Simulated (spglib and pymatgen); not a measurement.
A powder of Eu(ZnGe)₂ is tetragonal.

Simulated powder pattern, Cu Kα, λ = 1.54184 Å (kinematic, ideal powder, no thermal factors, no anomalous dispersion; the 18 strongest lines at most, above 1 %, up to 2θ = 90°):

```json
[
 {"2θ (°)": "29.39", "I/Imax (%)": "20"},
 {"2θ (°)": "32.79", "I/Imax (%)": "70"},
 {"2θ (°)": "33.79", "I/Imax (%)": "5.8"},
 {"2θ (°)": "33.99", "I/Imax (%)": "100"},
 {"2θ (°)": "42.04", "I/Imax (%)": "58"},
 {"2θ (°)": "45.38", "I/Imax (%)": "8.9"},
 {"2θ (°)": "47.80", "I/Imax (%)": "31"},
 {"2θ (°)": "54.32", "I/Imax (%)": "33"},
 {"2θ (°)": "54.99", "I/Imax (%)": "5.6"},
 {"2θ (°)": "60.58", "I/Imax (%)": "13"},
 {"2θ (°)": "60.96", "I/Imax (%)": "19"},
 {"2θ (°)": "65.52", "I/Imax (%)": "24"},
 {"2θ (°)": "70.97", "I/Imax (%)": "7.4"},
 {"2θ (°)": "71.08", "I/Imax (%)": "5.7"},
 {"2θ (°)": "71.67", "I/Imax (%)": "22"},
 {"2θ (°)": "80.96", "I/Imax (%)": "6.6"},
 {"2θ (°)": "86.06", "I/Imax (%)": "8.9"},
 {"2θ (°)": "86.16", "I/Imax (%)": "14"}
]
```

Problem. Assign Miller indices and find the cell.

Solution. Centring I, a = 4.298 Å, b = 4.298 Å, c = 10.610 Å, α = 90.00°, β = 90.00°, γ = 90.00°. Lines: 29.39° (110), 32.79° (103), 33.79° (004), 33.99° (112), 42.04° (200), 45.38° (114), 47.80° (105), 54.32° (213), 54.99° (204), 60.58° (116), 60.96° (220), 65.52° (215), 70.97° (303), 71.08° (008), 71.67° (312), 80.96° (305), 86.06° (323), 86.16° (208). The structure behind the pattern has space group I4/mmm (No. 139); the lines alone need not fix it.

Coordinates from mp-20771 of the Materials Project (computed, not measured). Worked out with spglib and pymatgen to 0.01 Å.
